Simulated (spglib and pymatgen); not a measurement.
This cell was written in a non-standard basis with a shifted origin.

```
NaTl2GaF6
1.0
    2.27815     0.15501    -5.61074
   -4.19569     8.24055    11.60414
    1.48417    -4.52176     3.74771
F Ga Na Tl
6 1 1 2
Direct
  0.40070   0.10410   0.94859
  0.40070   0.10410   0.40125
  0.75868   0.55676   0.85391
  0.94804   0.10410   0.94859
  0.30602   0.55676   0.85391
  0.30602   0.55676   0.40125
  0.85336   0.33043   0.40125
  0.85336   0.83043   0.40125
  0.85336   0.58043   0.40125
  0.85336   0.08043   0.40125
```

Task: Find the space group, the conventional cell and the occupied Wyckoff positions.

Result: Cubic, point group m-3m, Pearson symbol cF40; the primitive cell holds 10 atoms. Sites, in one of the equivalent choices of origin:

Space group Fm-3m (No. 225); a = b = c = 8.567 Å, α = β = γ = 90.00°

| atom | site | symmetry | x | y | z |
|---|---|---|---|---|---|
| Na | 4b | m-3m | 0.5000 | 0.5000 | 0.5000 |
| Tl | 8c | -43m | 0.2500 | 0.2500 | 0.2500 |
| Ga | 4a | m-3m | 0.0000 | 0.0000 | 0.0000 |
| F | 24e | 4m.m | 0.0000 | 0.0000 | 0.2263 |

The structure is the DFT-relaxed one (GGA, GGA+U or r2SCAN) of Materials Project entry mp-989561. Worked out with spglib and pymatgen to 0.01 Å.
